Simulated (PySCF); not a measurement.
Gas-phase reaction: GeS + 4 H → GeH2 + H2S

Computed with PySCF (xtb for GFN2) and rigid-rotor harmonic-oscillator thermochemistry at 1 bar. † marks an energy on the PBE0/def2-TZVP geometry and frequencies; other levels use their own. MP2 freezes the core. Open shells (unrestricted): H (multiplicity 2); the rest are closed-shell singlets. GFN2 has no spin-polarisation term. Ge: all electrons, no relativistic terms. GeH2: computed as isolated molecules; such fragments, hydroxides, amides, oligomers or adducts are transient or little studied in the gas. MP2 isn't extrapolated to the basis-set limit; its ΔH°(298 K) is -651.4 kJ in def2-SVP and -688.9 kJ in def2-TZVPP. The harmonic model lacks anharmonicity and excited electronic states, which grow with temperature; levels with a mode under 35 cm⁻¹ are left out.

| level | ΔE electronic, kJ | ΔH°(298 K), kJ | ΔS°(298 K), J/K | ΔG°(1800 K), kJ |
|---|---|---|---|---|
| GFN2-xTB | -983 | -940 | -268 | -397 |
| M06-2X/def2-TZVP† | -795 | -744 | -268 | -197 |
| MP2/def2-SVP† | -703 | -651 | -268 | -104 |
| MP2/def2-TZVPP† | -740 | -689 | -268 | -142 |
| PBE0/def2-SVP† | -769 | -718 | -268 | -171 |
| r2SCAN/def2-TZVP† | -783 | -732 | -268 | -185 |
| ωB97M-V/def2-TZVP† | -811 | -760 | -268 | -213 |
ΔH° is lowest at GFN2-xTB and highest at MP2/def2-SVP†. No reference value is set beside these.
